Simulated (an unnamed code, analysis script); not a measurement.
# CrBr2: which texture of moments is lowest, part 2 of 2

Do the moments of CrBr2 prefer to cant? Several patterns are started on spinors.

unnamed code; PBE with U = 3.5 eV on Cr d, PAW set soft_2.

So far, largest spin moment in the atom's sphere (μB): step 3 (start: ferro) 3.59.

## 5. Start: 120 degrees in the xy plane

Level of this step: unnamed-code DFT on spinors from a typed pattern of moment directions; PBE+U, PAW default (unnamed code).

File input.yaml:

```yaml
crystal:
  lattice:
    - [-3.744669, 5.493165, 0.0]
    - [-3.744669, -5.493165, 0.0]
    - [3.017822, -1.831055, 6.465946]
  atoms:
    - { symbol: Cr, position: [0.6666666667, 0.3333333333, 0.0], spin: 3.59, spin_axis: [1.0, 0.0, 0.0] }
    - { symbol: Cr, position: [0.3333333333, 0.6666666667, 0.0], spin: 3.59, spin_axis: [-0.5, 0.866025, 0.0] }
    - { symbol: Cr, position: [0.0, 0.0, 0.0], spin: 3.59, spin_axis: [-0.5, -0.866025, 0.0] }
    - { symbol: Br, position: [0.176378, 0.765302, 0.233228] }
    - { symbol: Br, position: [0.8430446667, 0.0986353333, 0.233228] }
    - { symbol: Br, position: [0.5097113333, 0.4319686667, 0.233228] }
    - { symbol: Br, position: [0.823622, 0.234698, 0.766772] }
    - { symbol: Br, position: [0.4902886667, 0.5680313333, 0.766772] }
    - { symbol: Br, position: [0.1569553333, 0.9013646667, 0.766772] }
kpoints:
  mp_grid: { grid: [4, 4, 4] }
hamiltonian:
  xc: pbe
  hubbard: { sites: [{ species: Cr, l: d, u_eff: 3.5 }] }
scf:
  occupations: { method: fermi_dirac, width: 0.05 }
  max_iter: 120
  convergence: { dr2_threshold: 1.0e-08 }
  lower_state_search: "off"
basis:
  ecutwfc: 420.0
magnetization:
  noncollinear: true
```

Launch:

```console
$ dft run input.yaml --threads 2 --pin off --max-ram 5120MiB --backend cpu --events-out ev --progress --plain --runs-dir out
```

Numbers of over 12 decimals in the logs are rounded to 6 here.

What it wrote:

```text
[...]
Crystal: 9 atoms, lattice volume = 266.010 Å³
Basis set: ecut = 420 eV, 5219 PW (Γ)
Bands: 102, of which v1, the nominal top of the filled ones, is band 84 counted from 1 (83 counted from 0)
Symmetry: 1 space group operations
[...]
k-points: 64
[...]
Starting moments: Σ|m| = 10.77 μB on 3 of 9 sites
[...]
shell 1: Tr N=4.6393  μ_S=(-2.0642, +3.4011, +0.0117)  μ_L=(+0.0000, +0.0000, -0.0000)  μ=(-2.0642, +3.4011, +0.0117)  ν=0.0001 along (-0.519, +0.855, +0.003)
  shell 2: Tr N=4.6393  μ_S=(-2.1151, -3.3693, -0.0436)  μ_L=(+0.0000, +0.0000, -0.0000)  μ=(-2.1151, -3.3693, -0.0436)  ν=0.0002 along (-0.532, -0.847, -0.011)
Occupation matrices written to <dir>
[key lines of the parts left out:]
SCF converged after 15 iterations
Magnetization: |M| = 0.2069 μB,  M = (-0.2018, +0.0433, -0.0142) μB
Free energy (F): -26834.939704 eV
Fermi energy:    4.343615 eV
```

Elapsed: 4.9 min, on 2 threads of Arm Neoverse V1, shared host; peak memory 2.9 GiB.

It ends coplanar compensated; the largest site carries 3.58 μB.

Spin moment in the atom's sphere by atom:

```csv
atom,x (μB),y (μB),z (μB),size
Cr1,3.58,0.01,0.02,3.58
Cr2,-1.86,3.06,0.01,3.58
Cr3,-1.90,-3.03,-0.04,3.58
Br4,0.04,0.00,0.00,0.04
Br5,-0.02,0.03,0.00,0.04
Br6,-0.02,-0.03,0.00,0.04
Br7,-0.02,0.03,0.00,0.04
Br8,-0.02,-0.03,0.00,0.04
Br9,0.04,0.00,0.00,0.04
```

## 6. Start: collinear ++-

input.yaml, the sections that differ from step 5:

```yaml
crystal:
  lattice:
    - [-3.744669, 5.493165, 0.0]
    - [-3.744669, -5.493165, 0.0]
    - [3.017822, -1.831055, 6.465946]
  atoms:
    - { symbol: Cr, position: [0.6666666667, 0.3333333333, 0.0], spin: 3.59, spin_axis: [0.0, 0.0, 1.0] }
    - { symbol: Cr, position: [0.3333333333, 0.6666666667, 0.0], spin: 3.59, spin_axis: [0.0, 0.0, 1.0] }
    - { symbol: Cr, position: [0.0, 0.0, 0.0], spin: 3.59, spin_axis: [0.0, 0.0, -1.0] }
    - { symbol: Br, position: [0.176378, 0.765302, 0.233228] }
    - { symbol: Br, position: [0.8430446667, 0.0986353333, 0.233228] }
    - { symbol: Br, position: [0.5097113333, 0.4319686667, 0.233228] }
    - { symbol: Br, position: [0.823622, 0.234698, 0.766772] }
    - { symbol: Br, position: [0.4902886667, 0.5680313333, 0.766772] }
    - { symbol: Br, position: [0.1569553333, 0.9013646667, 0.766772] }
# kpoints, hamiltonian, scf, basis, magnetization: as in step 5
```

What it wrote:

```text
[...]
Crystal: 9 atoms, lattice volume = 266.010 Å³
Basis set: ecut = 420 eV, 5219 PW (Γ)
Bands: 102, of which v1, the nominal top of the filled ones, is band 84 counted from 1 (83 counted from 0)
Symmetry: 2 space group operations
[...]
k-points: 36 of 64
[...]
Starting moments: Σ|m| = 10.77 μB on 3 of 9 sites
[...]
--- Hubbard shell moments (per corrected site; Tr N, ν in electrons; μ in μ_B) ---
  shell 0: Tr N=4.6380  μ_S=(+0.0000, -0.0000, +3.9804)  μ_L=(-0.0000, -0.0000, -0.0000)  μ=(-0.0000, -0.0000, +3.9804)  ν=0.0000 along (+0.000, +0.000, +1.000)
[...]
shell 2: Tr N=4.6406  μ_S=(+0.0000, -0.0000, -3.9764)  μ_L=(-0.0000, +0.0000, +0.0000)  μ=(-0.0000, +0.0000, -3.9764)  ν=0.0000 along (-0.000, -0.000, -1.000)
Occupation matrices written to <dir>
[key lines of the parts left out:]
SCF converged after 17 iterations
Magnetization: |M| = 4.0000 μB,  M = (+0.0000, +0.0000, +4.0000) μB
Free energy (F): -26834.938253 eV
Fermi energy:    4.368036 eV
```

The job ended after 3.5 min (2 threads; peak memory 2 GiB).

It ends ferrimagnetic; the largest site carries 3.58 μB.

Spin moment in the atom's sphere by atom:

```csv
atom,x (μB),y (μB),z (μB),size
Cr1,0.00,0.00,3.58,3.58
Cr2,0.00,0.00,3.58,3.58
Cr3,0.00,0.00,-3.58,3.58
Br4,0.00,0.00,0.01,0.01
Br5,0.00,0.00,0.01,0.01
Br6,0.00,0.00,-0.07,0.07
Br7,0.00,0.00,0.01,0.01
Br8,0.00,0.00,-0.07,0.07
Br9,0.00,0.00,0.01,0.01
```

## 7. Start: random 2

Random directions favour no pattern, so the moments can find one that was not thought of.

input.yaml, the sections that differ from step 6:

```yaml
crystal:
  lattice:
    - [-3.744669, 5.493165, 0.0]
    - [-3.744669, -5.493165, 0.0]
    - [3.017822, -1.831055, 6.465946]
  atoms:
    - { symbol: Cr, position: [0.6666666667, 0.3333333333, 0.0], spin: 3.59, spin_axis: [-0.961916, 0.250117, 0.110268] }
    - { symbol: Cr, position: [0.3333333333, 0.6666666667, 0.0], spin: 3.59, spin_axis: [-0.933061, 0.191596, 0.304447] }
    - { symbol: Cr, position: [0.0, 0.0, 0.0], spin: 3.59, spin_axis: [0.441085, 0.642481, 0.626627] }
    - { symbol: Br, position: [0.176378, 0.765302, 0.233228] }
    - { symbol: Br, position: [0.8430446667, 0.0986353333, 0.233228] }
    - { symbol: Br, position: [0.5097113333, 0.4319686667, 0.233228] }
    - { symbol: Br, position: [0.823622, 0.234698, 0.766772] }
    - { symbol: Br, position: [0.4902886667, 0.5680313333, 0.766772] }
    - { symbol: Br, position: [0.1569553333, 0.9013646667, 0.766772] }
# kpoints, hamiltonian, scf, basis, magnetization: as in step 6
```

What it wrote:

```text
Cr: projections on atomic orbitals take those of the free atom [Ne] 3s2 3p6 3d5 4s1, of charge +0.00 (hamiltonian.pseudopotentials.projection_atoms); the dataset's partial waves leave at most 7.0e-7 of an orbital's norm unspanned inside its sphere
Br: projections on atomic orbitals take those of the free atom [Ar 3d10] 4s2 4p5, of charge +0.00 (hamiltonian.pseudopotentials.projection_atoms); the dataset's partial waves leave at most 2.8e-6 of an orbital's norm unspanned inside its sphere
Engine: dft, aarch64-unknown-linux-gnu
Pseudopotentials: kind: paw
[...]
SCF iter  37: F=—  HF=-26834.933932 eV  |F-HF|=—  |Δ(HF+E_count)|=   7.35e-5  Δρ=5.11e-5  dr2=7.57e-8  dr2_m=2.48e-6  ethr=1.09e-10  |M|=8.02e0 ∫|m|=1.29e1 μB  |m|>n=0.0e0 m-floor=0.0e0 τ_xc=6.7e-2 mc-row=0.0e0  β_m=0.75  ⟨swp⟩=5.6  Hψ=23262  notcnv=0  defer=532
SCF iter  38: F=—  HF=-26834.933817 eV  |F-HF|=—  |Δ(HF+E_count)|=   1.15e-4  Δρ=1.60e-4  dr2=1.66e-7  dr2_m=3.00e-5  ethr=9.01e-11  |M|=7.95e0 ∫|m|=1.29e1 μB  |m|>n=0.0e0 m-floor=0.0e0 τ_xc=1.0e-1 mc-row=0.0e0  β_m=0.11  ⟨swp⟩=5.8  Hψ=23603  notcnv=0  defer=532  recentre
Error: SIGTERM received: cancelled by the caller after 38 completed SCF iterations
```

It took 18 min on 2 threads; peak memory 2.9 GiB.

The run was cut off at the time left to it in the session, and no result is taken from it.

## 8. A run with settings changed

A test of how the program answers to a changed input.

File input.yaml:

```yaml
crystal:
  lattice:
    - [-3.744669, 5.493165, 0.0]
    - [-3.744669, -5.493165, 0.0]
    - [3.017822, -1.831055, 6.465946]
  atoms:
    - { symbol: Cr, position: [0.6666666667, 0.3333333333, 0.0], spin: 3.59, spin_axis: [-0.011789, -0.52487, 0.851101] }
    - { symbol: Cr, position: [0.3333333333, 0.6666666667, 0.0], spin: 3.59, spin_axis: [0.501868, -0.784118, 0.365086] }
    - { symbol: Cr, position: [0.0, 0.0, 0.0], spin: 3.59, spin_axis: [-0.170543, 0.320055, -0.931923] }
    - { symbol: Br, position: [0.176378, 0.765302, 0.233228] }
    - { symbol: Br, position: [0.8430446667, 0.0986353333, 0.233228] }
    - { symbol: Br, position: [0.5097113333, 0.4319686667, 0.233228] }
    - { symbol: Br, position: [0.823622, 0.234698, 0.766772] }
    - { symbol: Br, position: [0.4902886667, 0.5680313333, 0.766772] }
    - { symbol: Br, position: [0.1569553333, 0.9013646667, 0.766772] }
kpoints:
  mp_grid: { grid: [4, 4, 4] }
hamiltonian:
  xc: pbe
  hubbard: { sites: [{ species: Cr, l: d, u_eff: 3.5 }] }
scf:
  occupations: { method: fermi_dirac, width: 0.05 }
  max_iter: 50
  convergence: { dr2_threshold: 1.0e-08 }
  lower_state_search: "off"
basis:
  ecutwfc: 420.0
magnetization:
  noncollinear: true
  initial_magnetization: 2.0
  spin_locking: { lock_magnetization: hard }
```

What it wrote:

```text
Error: 2 input errors — fix all and re-run
  1. inconsistent input (magnetization.initial_magnetization, magnetization.noncollinear): a scalar total moment does not define a direction under noncollinear: true — seed per-atom `spin:`/`spin_axis:` or `per_species` instead
  2. inconsistent input (magnetization.spin_locking.lock_magnetization, magnetization.noncollinear): is not supported with noncollinear: true — a scalar total-moment target does not define a direction; lock the per-atom seeds with lock_spins (vector lock) or lock_directions (direction lock) instead
```

Elapsed: 0.02 s, on 2 threads; peak memory 0.032 GiB.

The run ended with an error.

The program's message: “Error: 2 input errors — fix all and re-run”

The change that led to it: magnetization.

## 9. Side runs that gave no result

| changed | outcome |
| --- | --- |
| scf.initial_density.chi_scale; accuracy; basis.xc_grid | cut off at the time limit |

## 10. Ranking

The last two columns average e·e over the pairs of the two nearest shells of magnetic atoms: 1 is parallel, −1 opposed.

The states reached:

```csv
start,final state,energy (meV/magnetic atom),net moment (μB/cell),mean moment (μB),least moment (μB),typed angles to the first (deg),final angles to the first (deg),triple product of the first three,"mean cosine, nearest magnetic neighbours",second shell
ferro,ferromagnetic,4.367,12,3.59,3.59,0 0,0 0,0,1,1
120 degrees in the xy plane,coplanar compensated,0,0.2069,3.58,3.579,120 120,121 122,-0.0029,-0.5,-0.5
collinear ++-,ferrimagnetic,0.4836,4,3.581,3.576,0 180,0 180,0,-0.33,-0.33
```

## 11. What came out

* lowest state found: coplanar compensated
* mean cosine between nearest magnetic neighbours there: -0.5
* net moment of the lowest state: 0.207 μB a cell
* mean moment in the lowest state: 3.58 μB

The lowest state found is coplanar compensated, reached from the start «120 degrees in the xy plane», 0.484 meV a magnetic atom under the next one (ferrimagnetic). The lowest collinear state among those run (ferrimagnetic) lies 0.484 meV a magnetic atom above a non-collinear one. No result came from «umbrella», «random 2» and «random 1» (not run). Without spin–orbit coupling only the angles between moments count. Under a U each start can settle in its own orbital filling, which enters the ranking. Only the listed patterns were tried. The 5 spinor runs took 48 min of wall time, added up.

[Logs and program files are shortened in this print: banners, set-up blocks, solver, clock and traceback lines can be left out without a mark of their own.]

[Logs are printed without paths, hosts, clocks, repeated set-up lines and the standing remarks that a program may print on its own settings, such as how far it seeks lower states.]

[Hosts, paths, dates, database ids (printed as entryN), source tags and the programs' standing remarks are cut or masked in the printed files.]
